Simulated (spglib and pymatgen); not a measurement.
Space group I-43d (No. 220); a = 8.3983 Å, b = 8.3983 Å, c = 8.3983 Å, α = 90.00°, β = 90.00°, γ = 90.00°

```json
[
 {"atom": "Ce", "site": "16c", "symmetry": ".3.", "x": "0.2014", "y": "0.2014", "z": "0.2014"},
 {"atom": "C", "site": "24d", "symmetry": "2..", "x": "0.0434", "y": "0.5000", "z": "0.2500"}
]
```

Task: Generate every atomic position in the conventional cell.

Result: 40 atoms, in fractional coordinates:

```tsv
atom	x	y	z
Ce	0.0486	0.4514	0.5486
Ce	0.0486	0.5486	0.9514
Ce	0.2014	0.2014	0.2014
Ce	0.2014	0.7986	0.2986
Ce	0.2986	0.2014	0.7986
Ce	0.2986	0.7986	0.7014
Ce	0.4514	0.4514	0.4514
Ce	0.4514	0.5486	0.0486
Ce	0.5486	0.0486	0.4514
Ce	0.5486	0.9514	0.0486
Ce	0.7014	0.2986	0.7986
Ce	0.7014	0.7014	0.7014
Ce	0.7986	0.2986	0.2014
Ce	0.7986	0.7014	0.2986
Ce	0.9514	0.0486	0.5486
Ce	0.9514	0.9514	0.9514
C	0.0000	0.2500	0.7934
C	0.0000	0.2500	0.9566
C	0.0000	0.7500	0.5434
C	0.0000	0.7500	0.7066
C	0.0434	0.5000	0.2500
C	0.2066	0.5000	0.2500
C	0.2500	0.0434	0.5000
C	0.2500	0.2066	0.5000
C	0.2500	0.7934	0.0000
C	0.2500	0.9566	0.0000
C	0.2934	0.5000	0.7500
C	0.4566	0.5000	0.7500
C	0.5000	0.2500	0.0434
C	0.5000	0.2500	0.2066
C	0.5000	0.7500	0.2934
C	0.5000	0.7500	0.4566
C	0.5434	0.0000	0.7500
C	0.7066	0.0000	0.7500
C	0.7500	0.2934	0.5000
C	0.7500	0.4566	0.5000
C	0.7500	0.5434	0.0000
C	0.7500	0.7066	0.0000
C	0.7934	0.0000	0.2500
C	0.9566	0.0000	0.2500
```

Structure: Materials Project mp-20181, relaxed with DFT. (spglib and pymatgen; tolerance 0.01 Å.)
